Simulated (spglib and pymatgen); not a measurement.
Space group P2₁/c (No. 14); a = 7.6697 Å, b = 10.1701 Å, c = 11.9309 Å, α = γ = 90.00°, β = 122.91°

```tsv
atom	site	symmetry	x	y	z
Hg	4e	1	0.4760	0.4509	0.1582
Hg	4e	1	0.0036	0.1905	0.0035
Te	4e	1	0.0955	0.4304	0.1216
Br	4e	1	0.2611	0.0016	0.0139
Br	4e	1	0.3346	0.1551	0.3630
Br	4e	1	0.7566	0.2608	0.2278
```

### Question
Do the factor-group analysis of the Γ-point phonons.

### Answer
Point group 2/m, 24 atoms in the primitive cell, 72 modes. Γ = 18Ag + 18Bg + 18Au + 18Bu. Acoustic: Au + 2Bu. IR active: 17Au + 16Bu. Raman active: 18Ag + 18Bg. Silent: none. (Labels as in phonopy's character tables, standard setting.)

### Question
Which tensor components does the point group allow?

### Answer
- Point group: 2/m
- Centre of inversion: yes
- Chiral (Sohncke) group: no
- Spontaneous polarisation: forbidden
- Dielectric tensor: 4 independent; non-zero ε11, ε22, ε33, ε13
- Piezoelectric tensor: all zero
- Elastic tensor: 13 independent; non-zero C11, C12, C13, C15, C22, C23, C25, C33, C35, C44, C46, C55, C66

(Cartesian frame: b along y, a along x; Voigt indices.)

Coordinates from mp-570125 of the Materials Project (computed, not measured). Analysis: spglib and pymatgen, 0.01 Å.
